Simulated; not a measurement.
Input for the program: R-PBE/def2-TZVPPD on AsH3 (SMILES [AsH3]) with ghost functions. Files ending in .json are basis or fitting sets from the Basis Set Exchange.

Input for the program:
```yaml
crystal:
  periodic: [false, false, false]
  atoms:
    - {symbol: As, position_ang: [-0.02392984, -0.11654926, 0.02465880]}
    - {symbol: H, position_ang: [-0.03194475, 1.40128088, 0.02419695]}
    - {symbol: H, position_ang: [-0.13699291, -0.20692804, -1.49649197]}
    - {symbol: H, position_ang: [1.49145075, -0.20073349, 0.00587807]}
basis:
  gaussian:
    orbitals: def2-TZVPPD.json
    ghost_atoms:
      - {symbol: N, position_ang: [-0.62419764, -0.73527313, 3.55801575]}
      - {symbol: C, position_ang: [0.34040075, 0.17946393, 3.80452572]}
      - {symbol: O, position_ang: [0.96127769, 0.78213046, 2.95434026]}
      - {symbol: H, position_ang: [-0.86569879, -0.95057593, 2.60108969]}
      - {symbol: H, position_ang: [-1.10271392, -1.19928458, 4.30930742]}
      - {symbol: H, position_ang: [0.51764347, 0.33288290, 4.88445745]}
hamiltonian:
  xc: {name: PBE}
scf: {lower_state_search: off}
```

The head of its log:

```
Functional definition: PBE
[...]
these checks for a lower state are left out or cut short: stability, starts, cluster_reference, orbital_swaps, neighbouring_geometries, increment
integrals: 0.20 GiB planned
1255 factors; their error is unknown
mean field: 1.38 GiB planned
mean field evaluation 1: about -60879.8947 eV, gradient 1.8e1 eV
mean field evaluation 2: about -60880.2470 eV, gradient 1.4e1 eV
```

Predict the final total energy.

-2237.3178 hartree.
